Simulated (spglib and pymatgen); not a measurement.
Space group Fm-3m (No. 225); a = 8.820 Å, b = 8.820 Å, c = 8.820 Å, α = 90.00°, β = 90.00°, γ = 90.00°

```json
[
 {"atom": "Cs", "site": "8c", "symmetry": "-43m", "x": "0.2500", "y": "0.2500", "z": "0.2500"},
 {"atom": "Na", "site": "4b", "symmetry": "m-3m", "x": "0.5000", "y": "0.5000", "z": "0.5000"},
 {"atom": "Mo", "site": "4a", "symmetry": "m-3m", "x": "0.0000", "y": "0.0000", "z": "0.0000"},
 {"atom": "F", "site": "24e", "symmetry": "4m.m", "x": "0.0000", "y": "0.0000", "z": "0.2349"}
]
```

Question: What layers does a cut along (110) meet, and what is the surface unit cell?

Answer: Surface mesh 6.237 Å × 8.820 Å, angle 90.0°, area 55.01 Å². The stacking repeats (up to a lateral shift) every 3.118 Å. Layers (atoms within 0.1 Å grouped), per mesh:

| layer | height (Å) | atoms | gap to next (Å) |
|---|---|---|---|
| 1 | 0.00 | F2 Mo Na Cs2 | 1.46 |
| 2 | 1.46 | F2 | 0.19 |
| 3 | 1.65 | F2 | 1.46 |

The structure is the DFT-relaxed one (GGA, GGA+U or r2SCAN) of Materials Project entry mp-1110968. By spglib and pymatgen, symprec 0.01 Å.
